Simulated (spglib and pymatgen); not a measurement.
**Nb₂(Ni₇B₂)₃ in Fm-3m**

Space group Fm-3m (No. 225); a = b = c = 10.4390 Å, α = β = γ = 90.00°

```json
[
 {"atom": "Nb", "site": "8c", "symmetry": "-43m", "x": "0.2500", "y": "0.2500", "z": "0.2500"},
 {"atom": "Ni", "site": "48h", "symmetry": "m.m2", "x": "0.0000", "y": "0.1703", "z": "0.1703"},
 {"atom": "Ni", "site": "32f", "symmetry": ".3m", "x": "0.3845", "y": "0.3845", "z": "0.3845"},
 {"atom": "Ni", "site": "4a", "symmetry": "m-3m", "x": "0.0000", "y": "0.0000", "z": "0.0000"},
 {"atom": "B", "site": "24e", "symmetry": "4m.m", "x": "0.0000", "y": "0.0000", "z": "0.2674"}
]
```

Q: Describe the stacking of atomic layers parallel to (001) and the surface mesh of an ideal cut.

A: Surface mesh 7.381 Å × 7.381 Å, angle 90.0°, area 54.49 Å². The stacking repeats (up to a lateral shift) every 5.219 Å. Layers (atoms within 0.1 Å grouped), per mesh:

```tsv
layer	height (Å)	atoms	gap to next (Å)
1	0.00	Ni4	0.57
2	0.57	Ni4	0.65
3	1.22	B	0.18
4	1.40	Nb2	0.18
5	1.59	B	0.65
6	2.24	Ni4	0.57
7	2.81	Ni4	1.21
8	4.01	B4 Ni5	1.21
```

Coordinates from mp-1210179 of the Materials Project (computed, not measured). Worked out with spglib and pymatgen to 0.01 Å.
